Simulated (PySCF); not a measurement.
Gas-phase reaction: SiH2Cl + Cl ⇌ SiHCl2 + H

Energies from PySCF, thermal terms from the rigid-rotor harmonic-oscillator model, ideal gas at 1 bar. † marks an energy on the PBE0/def2-TZVP geometry and frequencies. CCSD(T) freezes the core. Open shells (unrestricted): SiH2Cl (multiplicity 2), Cl (multiplicity 2), SiHCl2 (multiplicity 2), H (multiplicity 2). Spin-orbit splitting is ignored; it lowers the true energy and changes the entropy of Cl. SiH2Cl, SiHCl2: computed as isolated molecules; such fragments, hydroxides, amides, oligomers or adducts are transient or little studied in the gas. CCSD(T) isn't extrapolated to the basis-set limit.

PBE0/def2-SVP† gives ΔH°(298 K) = -82 kJ.

**Question.** What do CCSD(T)/def2-SVP†, ωB97X-V/def2-TZVP†, LDA/def2-TZVP† give?

**Answer.** CCSD(T)/def2-SVP†: -51 kJ; ωB97X-V/def2-TZVP†: -82 kJ; LDA/def2-TZVP†: -122 kJ. For scale, ΔH°(298 K) is -82 kJ at this level, -87 kJ at ωB97M-V/def2-TZVP†, and runs from -122 to -6 kJ over the 20 levels computed.
